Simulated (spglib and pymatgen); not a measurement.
Space group C2/m (No. 12); a = 13.9822 Å, b = 4.0059 Å, c = 6.9906 Å, α = γ = 90.00°, β = 118.70°

| atom | site | symmetry | x | y | z |
|---|---|---|---|---|---|
| V | 2a | 2/m | 0.0000 | 0.0000 | 0.0000 |
| Cr | 4i | m | 0.2596 | 0.0000 | 0.2769 |
| Te | 4i | m | 0.1204 | 0.0000 | 0.4513 |
| Te | 4i | m | 0.3687 | 0.0000 | 0.0294 |

Problem. How many optical modes are there at Γ, of which symmetry, and which show in IR and Raman spectra?

Solution. Point group 2/m, 7 atoms in the primitive cell, 21 modes. Γ = 6Ag + 3Bg + 4Au + 8Bu. Acoustic: Au + 2Bu. IR active: 3Au + 6Bu. Raman active: 6Ag + 3Bg. Silent: none. (Labels as in phonopy's character tables, standard setting.)

Structure: Materials Project mp-1025344, relaxed with DFT. By spglib and pymatgen, symprec 0.01 Å.
